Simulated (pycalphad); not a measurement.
All values are pycalphad results on the COST 507 light-alloy database (1999) (1 atm), not direct measurements. No gas phase is included, though pure Al would boil below 3050 K. These are 1990s assessments: newer ones move some temperatures and phases. Diffusion is slow at the low end, where real alloys seldom reach equilibrium.

### Question
How does the equilibrium phase assembly of Al-68.93W (at.%) change on cooling from 3050 K to 500 K?

### Answer
| T (K) | phases above | phases below |
|---|---|---|
| 1925.7 | BCC_A2 + LIQUID | AL2W + BCC_A2 |
| 1602.6 | AL2W + BCC_A2 | AL7W3 + BCC_A2 |
| 1580.1 | AL7W3 + BCC_A2 | AL77W23 + BCC_A2 |
| 1571.1 | AL77W23 + BCC_A2 | AL4W + BCC_A2 |
Changes were sought between steps of 75 K, so a narrower field can be missed. At the top of the range, 3050 K, the alloy is not yet fully liquid: it holds LIQUID + BCC_A2.

Database names, with the compositions (at.%) that they take in these runs: AL2W: Al 67 W 33; AL4W: Al 80 W 20. BCC_A2 is bcc.
